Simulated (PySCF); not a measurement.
Gas-phase reaction: 2 BI3 + 3 H2 → 3 I2 + B2H6

Method: PySCF energies plus ideal-gas RRHO corrections (1 bar). † marks an energy on the PBE0/def2-TZVP geometry and frequencies; other levels use their own. MP2 and CCSD(T) freeze the core. All species are closed-shell singlets. I: scalar-relativistic def2 core potential, no spin-orbit coupling. MP2 isn't extrapolated to the basis-set limit. CCSD(T) isn't extrapolated to the basis-set limit.

| level | ΔH°(298 K), kJ |
|---|---|
| CCSD(T)/def2-TZVPP† | [?] |
| HF/def2-TZVP† | 134 |
| MP2/def2-SVP† | 286 |
| PBE0/def2-QZVP† | 152 |
| PBE0/def2-TZVP | 165 |
| r2SCAN/def2-TZVP† | [?] |
| LDA/def2-TZVP† | [?] |
| ωB97M-V/def2-TZVP† | [?] |

Fill in the missing entries.


- CCSD(T)/def2-TZVPP†, ΔH°(298 K), kJ: 238
- r2SCAN/def2-TZVP†, ΔH°(298 K), kJ: 202
- LDA/def2-TZVP†, ΔH°(298 K), kJ: 171
- ωB97M-V/def2-TZVP†, ΔH°(298 K), kJ: 179
